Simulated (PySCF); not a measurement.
Gas-phase reaction: 4 Si + 5 H₂ → i-Si₄H₁₀

Method: PySCF energies plus ideal-gas RRHO corrections (1 bar). † marks an energy on the PBE0/def2-TZVP geometry and frequencies; other levels use their own. CCSD(T) freezes the core. 6-31G* has spherical d functions here. Open shells (unrestricted): Si (multiplicity 3, electronic degeneracy 9); the rest are closed-shell singlets. Spin-orbit splitting is ignored; it lowers the true energy and changes the entropy of Si. CCSD(T) isn't extrapolated to the basis-set limit. The harmonic model lacks anharmonicity and excited electronic states, which grow with temperature; levels with a mode under 35 cm⁻¹ are left out. Internal rotation in i-Si₄H₁₀ is treated as a harmonic vibration of one conformer, which makes the entropy rough.

```
level               ΔE electronic, kJ  ΔH°(298 K), kJ  ΔS°(298 K), J/K  ΔG°(2000 K), kJ
------------------  -----------------  --------------  ---------------  ---------------
CCSD(T)/def2-SVP†               -1597           -1548             -918              296
HF/6-31G*                       -1329           -1272             -923              599
HF/def2-TZVP†                   -1354           -1306             -918              539
PBE/def2-SVP                    -1769           -1723             -918              117
ωB97X-V/def2-TZVP†              -1820           -1772             -918               73
```
ΔH° is lowest at ωB97X-V/def2-TZVP† and highest at HF/6-31G*. No reference value is set beside these.
